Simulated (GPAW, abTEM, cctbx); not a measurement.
# TaSnO3: the scripts behind a bonding study

Short scripts, each with its output. The structure was built from the perovskite structure type, with a starting volume within about 10 % of a database entry's, and then relaxed; it need not be the stable form.

### 1. Relax the structure

```text
cell
1.0
     4.018945981    0.000000000    0.000000000
     0.000000000    4.018945981    0.000000000
     0.000000000    0.000000000    4.018945981
Sn Ta O
1 1 3
Direct
0.000000000 0.000000000 0.000000000
0.500000000 0.500000000 0.500000000
0.000000000 0.500000000 0.500000000
0.500000000 0.000000000 0.500000000
0.500000000 0.500000000 0.000000000
```

```python
from ase.constraints import FixSymmetry
from ase.filters import FrechetCellFilter
from ase.io import read, write
from ase.optimize import BFGS
from ase.parallel import parprint
from gpaw import GPAW, PW, FermiDirac

atoms = read("start.vasp")
atoms.set_constraint(FixSymmetry(atoms))
atoms.calc = GPAW(mode=PW(900), xc="PBE", kpts={"size": (4, 4, 4), "gamma": True},
                 occupations=FermiDirac(0.05), maxiter=120, symmetry={"tolerance": 1e-5}, txt="relax.txt")
BFGS(FrechetCellFilter(atoms), maxstep=0.15).run(fmax=0.03, steps=40)
parprint("cell  %.4f %.4f %.4f  %.2f %.2f %.2f" % tuple(atoms.cell.cellpar()))
parprint("volume %.3f A^3, largest force %.3f eV/A, largest stress %.2f GPa" % (atoms.get_volume(), abs(atoms.get_forces()).max(), 160.218 * abs(atoms.get_stress()).max()))
atoms.set_constraint()
write("relaxed.vasp", atoms, direct=True)
```

```console
$ OMP_NUM_THREADS=1 mpirun -n 4 gpaw python run.py > gpaw.log
```

```text
      Step        Energy          fmax
BFGS:    0      -39.148330        0.649034
BFGS:    1      -39.165051        0.552369
BFGS:    2      -39.210097        0.021707
cell  4.0693 4.0693 4.0693  90.00 90.00 90.00
volume 67.384 A^3, largest force 0.000 eV/A, largest stress 0.26 GPa
```

Time: 21 s on 4 cores of Arm Neoverse V2 (shared host), peak memory 0.82 GiB.

### 2. Build the all-electron density and subtract free atoms

```text
cell
1.0
     4.069297720    0.000000000    0.000000000
     0.000000000    4.069297720    0.000000000
     0.000000000    0.000000000    4.069297720
Ta Sn O
1 1 3
Direct
0.500000000 0.500000000 0.500000000
0.000000000 0.000000000 0.000000000
0.000000000 0.500000000 0.500000000
0.500000000 0.000000000 0.500000000
0.500000000 0.500000000 0.000000000
```

```python
import numpy as np
from ase.io import read
from ase.units import Bohr
from gpaw import GPAW, PW, FermiDirac
from gpaw.calculator import GPAW as OldGPAW
from gpaw.mpi import serial_comm, world
from scipy.special import erfc
from scipy.spatial import cKDTree

atoms = read("cell.vasp")
atoms.calc = GPAW(mode=PW(550), xc="PBE", kpts={"size": (5, 5, 5), "gamma": True},
                 occupations=FermiDirac(0.05), maxiter=120, symmetry={"tolerance": 1e-5}, txt="scf.txt")
atoms.get_potential_energy()
rho = atoms.calc.get_all_electron_density(gridrefinement=2)
moments = atoms.get_magnetic_moments() if atoms.calc.get_number_of_spins() == 2 else np.zeros(len(atoms))
total = atoms.get_magnetic_moment() if moments.any() else 0.0
if world.rank == 0:
    free = OldGPAW(mode=PW(550), xc="PBE", txt=None, communicator=serial_comm)
    neutral = atoms.copy()
    neutral.set_initial_magnetic_moments(None)
    free.initialize(neutral)
    free.set_positions(neutral)
    drho = rho - free.get_all_electron_density(gridrefinement=2)
    # GPAW starts from confined atoms: exchange their smooth part for that of the datasets' free atoms
    h = np.stack(np.meshgrid(*[np.fft.fftfreq(n, 1 / n) for n in drho.shape], indexing="ij"), -1)
    gabs = np.linalg.norm(h @ atoms.cell.reciprocal(), axis=-1)
    tails = np.fft.fftn(free.get_pseudo_density(gridrefinement=2))
    g, form, v0 = np.linspace(0, gabs.max(), 1500), {}, 0
    for e in set(atoms.symbols):
        idx = atoms.symbols.search(e)
        d = free.setups[idx[0]].data
        r, w = d.rgd.r_g * Bohr, d.rgd.r_g**2 * d.rgd.dr_g
        j0 = np.sinc(2 * g[:, None] * r)
        smooth = sum(f * p**2 for f, p in zip(d.f_j, d.phit_jg)) + np.sqrt(4 * np.pi) * d.nct_g
        full = sum(f * p**2 for f, p in zip(d.f_j, d.phi_jg)) + np.sqrt(4 * np.pi) * d.nc_g
        phase = sum(np.exp(-2j * np.pi * h @ s) for s in atoms.get_scaled_positions()[idx])
        tails -= np.interp(gabs, g, j0 @ (smooth * w)) * phase * drho.size / atoms.get_volume()
        form[e] = j0 @ (full * w)
        v0 += 2 * np.pi / 3 * 14.3996 * (full * w * r**2).sum() * len(idx)  # V A^3
    tails *= 0.5 * erfc((gabs - 1.8) / 0.25)  # the tails differ at long wavelengths alone
    drho += np.fft.ifftn(tails).real  # crystal minus superposed spherical free atoms
    np.save("drho.npy", drho)
    dv = atoms.get_volume() / drho.size
    print("grid", drho.shape, " electrons %.3f" % (rho.sum() * dv), " moved by bonding %.3f e" % (abs(drho).sum() * dv / 2))
    pts = np.indices(drho.shape).reshape(3, -1).T / drho.shape @ atoms.cell
    shifts = (np.indices((3, 3, 3)).reshape(3, -1).T - 1) @ atoms.cell
    images = (atoms.positions[None] + shifts[:, None]).reshape(-1, 3)
    dist, idx = cKDTree(images).query(pts, k=4)
    out = drho.ravel()[dist[:, 0] > 0.5]
    print("deformation density beyond 0.5 A of the nuclei: max %.3f, min %.3f e/A^3" % (out.max(), out.min()))
    tie = dist < dist[:, :1] + 1e-4
    q = -np.bincount((idx % len(atoms))[tie], (drho.ravel()[:, None] / tie.sum(1, keepdims=True) * tie)[tie], len(atoms)) * dv
    print("atom        x       y       z   Voronoi charge  moment")
    for a, s, c, m in zip(atoms, atoms.get_scaled_positions(), q, moments):
        print("%-2s%-3d %7.4f %7.4f %7.4f %10.3f %10.2f" % (a.symbol, a.index + 1, *s, c, m))
    np.savez("free.npz", g=g, **form)
    print("mean inner potential of superposed free atoms %.3f V" % (v0 / atoms.get_volume()))
    print("total magnetic moment %.3f muB" % total)
```

```console
$ OMP_NUM_THREADS=1 mpirun -n 4 gpaw python run.py > gpaw.log
```

```text
grid (48, 48, 48)  electrons 147.000  moved by bonding 1.323 e
deformation density beyond 0.5 A of the nuclei: max 0.291, min -0.110 e/A^3
atom        x       y       z   Voronoi charge  moment
Ta1    0.5000  0.5000  0.5000      0.514       0.00
Sn2    0.0000  0.0000  0.0000      0.409       0.00
O 3    0.0000  0.5000  0.5000     -0.308       0.00
O 4    0.5000  0.0000  0.5000     -0.308       0.00
O 5    0.5000  0.5000  0.0000     -0.308       0.00
mean inner potential of superposed free atoms 21.116 V
total magnetic moment 0.000 muB
```

Time: 7.6 s.

### 3. Fourier-transform the difference

```python
from cctbx import adptbx, crystal, miller, xray
from cctbx.eltbx import tiny_pse
import numpy as np

cs = crystal.symmetry(unit_cell=(4.0693, 4.0693, 4.0693, 90, 90, 90), space_group_symbol='Hall: -P 4 2 3')  # Pm-3m
atoms = [  # label, site, U (iso, or U11 U22 U33 U12 U13 U23 in A^2), occupancy
    ("Ta1", (0.5, 0.5, 0.5), 0.0000, 1),
    ("Sn1", (0, 0, 0), 0.0000, 1),
    ("O1", (0, 0.5, 0.5), 0.0000, 1),
]
xs = xray.structure(crystal_symmetry=cs)
for label, site, u, occ in atoms:
    u = adptbx.u_cif_as_u_star(cs.unit_cell(), u) if isinstance(u, tuple) else u
    xs.add_scatterer(xray.scatterer(label, site=site, u=u, occupancy=occ))
xs.scattering_type_registry(table="wk1995")
drho = np.load("drho.npy")
T = np.array([[1, 0, 0], [0, 1, 0], [0, 0, 1]])  # conventional axes in terms of the primitive ones
dF = np.fft.ifftn(drho) * 67.38425  # electrons a conventional cell, indexed by primitive hkl
ms = miller.build_set(cs, anomalous_flag=False, d_min=0.9).sort("resolution")
iam = ms.structure_factors_from_scatterers(xs, algorithm="direct").f_calc()
p1 = xs.expand_to_p1()
z = np.array([tiny_pse.table(sc.scattering_type).atomic_number() for sc in p1.scatterers()])
x = np.array(p1.sites_frac())
free = np.load("free.npz")
print("static structure factors of the conventional cell: F in electrons, V (Mott-Bethe) in volts")
print("   h  k  l      d  |F| table  |F| free   |F| DFT   change   |V| free  |V| DFT  change %")
for h, d, table in list(zip(ms.indices(), ms.d_spacings().data(), iam.data()))[:16]:
    df = dF[tuple(np.rint(np.linalg.solve(T, h)).astype(int))]
    phase = np.exp(2j * np.pi * x @ h)
    f = sum(np.interp(1 / d, free["g"], free[sc.scattering_type]) * p for sc, p in zip(p1.scatterers(), phase))
    fz = (z * phase).sum()
    c = 14.3996 * d * d / (np.pi * cs.unit_cell().volume())
    v0, v1 = abs(fz - f) * c, abs(fz - f - df) * c
    print("%4d%3d%3d %7.4f %9.3f %9.3f %9.3f %8.3f %9.3f %8.3f %8s" % (h + (d, abs(table), abs(f), abs(f + df), abs(f + df) - abs(f), v0, v1, "%.1f" % (100 * (v1 / v0 - 1)) if v0 > 0.02 else "-")))
```

```console
$ python run.py
```

```text
static structure factors of the conventional cell: F in electrons, V (Mott-Bethe) in volts
   h  k  l      d  |F| table  |F| free   |F| DFT   change   |V| free  |V| DFT  change %
   0  1  0  4.0693    29.101    29.028    29.278    0.251     2.222    1.939    -12.7
   0  1  1  2.8774    99.291    99.301    98.863   -0.439     8.841    9.088      2.8
   1  1  1  2.3494     4.981     5.010     4.141   -0.869     2.256    1.930    -14.5
   0  2  0  2.0347   110.820   110.610   111.193    0.582    10.247   10.083     -1.6
   0  2  1  1.8198    24.855    24.729    24.818    0.089     1.413    1.393     -1.4
   1  2  1  1.6613    85.437    85.306    85.232   -0.075     5.574    5.588      0.3
   0  2  2  1.4387    94.693    94.578    94.684    0.106     7.381    7.366     -0.2
   1  2  2  1.3564    22.250    22.202    22.147   -0.054     1.101    1.108      0.6
   0  3  0  1.3564    22.250    22.202    22.491    0.290     1.101    1.065     -3.3
   0  3  1  1.2868    76.570    76.487    76.675    0.188     4.338    4.317     -0.5
   1  3  1  1.2269     9.496     9.431     9.530    0.100     1.068    1.078      1.0
   2  2  2  1.1747    84.281    84.265    84.233   -0.032     5.889    5.892      0.1
   0  3  2  1.1286    20.434    20.402    20.508    0.106     0.918    0.909     -1.0
   1  3  2  1.0876    70.043    70.000    70.029    0.030     3.620    3.618     -0.1
   0  4  0  1.0173    76.903    76.917    76.882   -0.034     4.934    4.936      0.0
   2  3  2  0.9870    19.051    18.986    19.014    0.028     0.796    0.794     -0.2
```

Time: 0.24 s on 1 core of Arm Neoverse V2 (shared host), peak memory 0.08 GiB.

### 4. Scan a probe

```python
import abtem
import numpy as np
from ase.build import make_supercell
from ase.io import read

abtem.config.set({"dask.lazy": False, "fft": "fftw", "diagnostics.progress_bar": False})
M = [[0, -1, 0], [1, 0, 0], [0, 0, 1]]  # rows: x, y and beam direction in the primitive cell's axes
unit = make_supercell(read("cell.vasp"), M)
unit.set_cell(list(unit.cell.lengths()) + [90, 90, 90], scale_atoms=True)
unit.positions[:, 2] += 0.5087  # keeps atomic planes off the slice boundaries
unit.wrap()
slab = unit * (3, 3, 4)
print(slab.get_chemical_formula(), "| box %.2f x %.2f x %.2f A" % tuple(slab.cell.lengths()))

# change of the potential by bonding, from the DFT deformation density (Poisson's equation term by term)
drho = np.load("drho.npy")
prim = read("cell.vasp")
h = np.stack(np.meshgrid(*[np.fft.fftfreq(n, 1 / n) for n in drho.shape], indexing="ij"), -1).reshape(-1, 3).astype(int)
g2 = ((h @ prim.cell.reciprocal()) ** 2).sum(1)
keep = (g2 > 0) & (g2 < 2.5**2)
shape = (30, 30, 24)
vg = np.zeros(shape, complex)
hm = h[keep] @ np.array(M).T
move = np.exp(-2j * np.pi * hm[:, 2] * (0.5087 / unit.cell[2, 2] - 0.5 / shape[2]))  # the same shift, sampled at mid-points
vg[tuple(hm.T % np.array(shape)[:, None])] = -14.3996 / np.pi * (np.fft.fftn(drho).ravel() / drho.size)[keep] / g2[keep] * move
dV = np.fft.ifftn(vg).real * vg.size
dV = dV.reshape(30, 30, 4, 6).mean(3) * unit.cell[2, 2] / 4  # V A, projected in each slice
dV = np.tile(dV.transpose(2, 0, 1), (4, 3, 3))


def build(atoms):
    p = abtem.Potential(atoms, gpts=(90, 90), slice_thickness=[slab.cell[2, 2] / 16] * 16,
                        parametrization="lobato", projection="infinite", exit_planes=8).build()
    p.array[:] += BONDING * dV
    return p


sigmas = {'Ta': 0.077, 'Sn': 0.083, 'O': 0.11}  # r.m.s. displacement along each axis, A
u = np.array([sigmas[s] for s in slab.symbols])[:, None]
rng = np.random.default_rng(58)


def potentials():
    for _ in range(2):  # frozen phonons, one configuration at a time
        atoms = slab.copy()
        atoms.positions += u * rng.standard_normal((len(atoms), 3))
        atoms.wrap()
        yield build(atoms)


for label, BONDING in (("IAM", 0.0), ("DFT", 1.0)):
    print("=====", label)
    rng = np.random.default_rng(58)  # the same displacements for both
    potential = build(slab)
    print("grid", potential.gpts, "slices", potential.num_slices)
    thickness = potential.exit_thicknesses
    probe = abtem.Probe(energy=200000, semiangle_cutoff=18)
    probe.grid.match(potential)
    print("wavelength %.5f A, largest angle on the grid %.0f mrad" % (probe.wavelength, min(probe.cutoff_angles)))
    detectors = {"ABF": (9, 18), "BF": (0, 9), "LAADF": (22, 58)}  # mrad
    columns = [  # name, x, y (A)
        ("TaO", 2.035, 2.035),
        ("Sn", 0.000, 0.000),
        ("O", 2.035, 0.000),
        ("void", 1.017, 1.017),
    ]
    scan = abtem.GridScan(start=(0.0000, 0.0000), end=(4.0693, 4.0693), gpts=(13, 13), endpoint=False)
    dets = [abtem.AnnularDetector(*v) for v in detectors.values()] + [abtem.PixelatedDetector(max_angle=27)]
    runs = [probe.scan(p, scan=scan, detectors=dets, max_batch=32) for p in potentials()]
    out = [sum(x[1:], x[0]) / len(x) for x in zip(*runs)]
    images = dict(zip(detectors, out))
    images["iCOM"] = out[-1].center_of_mass().integrate_gradient()
    np.save(label + "_pacbed.npy", out[-1].array.mean(axis=(1, 2)))
    print("PACBED pixel %.3f x %.3f mrad" % out[-1].angular_sampling)
    for name, im in images.items():
        im = im.interpolate(sampling=0.1, boundary="periodic").gaussian_filter(0.25)
        np.save(label + "_" + name + ".npy", im.array)
        print(name, "signal at the columns" + (", fraction of the beam" if name in detectors else ""))
        print("  t (A)     mean" + "".join("%10s" % c[0][:9] for c in columns))
        for t, a in list(zip(thickness, im.array))[1:]:
            at = [a[round((x - 0.0000) / im.sampling[0]) % a.shape[0], round((y - 0.0000) / im.sampling[1]) % a.shape[1]] for _, x, y in columns]
            print("%7.1f %8.5f" % (t, a.mean()) + "".join("%10.5f" % v for v in at))
```

```console
$ python run.py
```

```text
O108Sn36Ta36 | box 12.21 x 12.21 x 16.28 A
===== IAM
grid (90, 90) slices 16
wavelength 0.02508 A, largest angle on the grid 62 mrad
PACBED pixel 2.054 x 2.054 mrad
ABF signal at the columns, fraction of the beam
  t (A)     mean       TaO        Sn         O      void
    8.1  0.70920   0.55007   0.65000   0.72046   0.72138
   16.3  0.67022   0.32063   0.46897   0.69660   0.70276
BF signal at the columns, fraction of the beam
  t (A)     mean       TaO        Sn         O      void
    8.1  0.25594   0.19701   0.23519   0.26452   0.26537
   16.3  0.24361   0.09740   0.17906   0.26939   0.26951
LAADF signal at the columns, fraction of the beam
  t (A)     mean       TaO        Sn         O      void
    8.1  0.02006   0.17240   0.07751   0.00673   0.00466
   16.3  0.05357   0.37729   0.23509   0.02095   0.01390
iCOM signal at the columns
  t (A)     mean       TaO        Sn         O      void
    8.1  0.02174   0.07607   0.05903   0.02062   0.01271
   16.3  0.02174   0.11168   0.09383   0.02106   0.00524
===== DFT
grid (90, 90) slices 16
wavelength 0.02508 A, largest angle on the grid 62 mrad
PACBED pixel 2.054 x 2.054 mrad
ABF signal at the columns, fraction of the beam
  t (A)     mean       TaO        Sn         O      void
    8.1  0.70925   0.55094   0.64922   0.72075   0.72140
   16.3  0.67030   0.32185   0.46682   0.69773   0.70267
BF signal at the columns, fraction of the beam
  t (A)     mean       TaO        Sn         O      void
    8.1  0.25597   0.19728   0.23536   0.26439   0.26539
   16.3  0.24369   0.09796   0.17954   0.26887   0.26968
LAADF signal at the columns, fraction of the beam
  t (A)     mean       TaO        Sn         O      void
    8.1  0.01998   0.17171   0.07765   0.00663   0.00465
   16.3  0.05338   0.37605   0.23552   0.02057   0.01387
iCOM signal at the columns
  t (A)     mean       TaO        Sn         O      void
    8.1  0.02151   0.07523   0.05996   0.01956   0.01276
   16.3  0.02151   0.11039   0.09588   0.01916   0.00556
```

Time: 5.6 s.

[Outputs are excerpts: Python notices, other lines and further rows are left out; steps that failed or that the build refused (PBEsol, TPSS) are not shown.]

[Logs are printed without paths, hosts, clocks, repeated set-up lines and the standing remarks that a program may print on its own settings, such as how far it seeks lower states.]
